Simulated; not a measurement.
AlH2, SMILES [AlH2], multiplicity 2.

The structure is a stationary point at ωB97X-D3(BJ)/def2-TZVPD. The multiplicity is an assumed one; other spin states were not compared. The isomer is the one that the SMILES or the coordinates give; other isomers of the formula were not compared.

Two levels are set side by side: PBE/def2-TZVPD and CAM-B3LYP/def2-TZVPD. Energy differences of separate SCF runs at the same geometry; the states with an electron removed or added have multiplicity 1 and 1. Differences are taken from unrounded values.

```csv
quantity,PBE
vertical ionisation energy (eV),7.92
vertical electron affinity (eV),0.56
```

Task: These are the PBE values. What does CAM-B3LYP give? (Estimate from the structure and the level; the computed values follow.)

Result: 
| quantity | CAM-B3LYP | PBE minus CAM-B3LYP |
|---|---|---|
| vertical ionisation energy (eV) | 8.02 | -0.10 |
| vertical electron affinity (eV) | 0.58 | -0.02 |
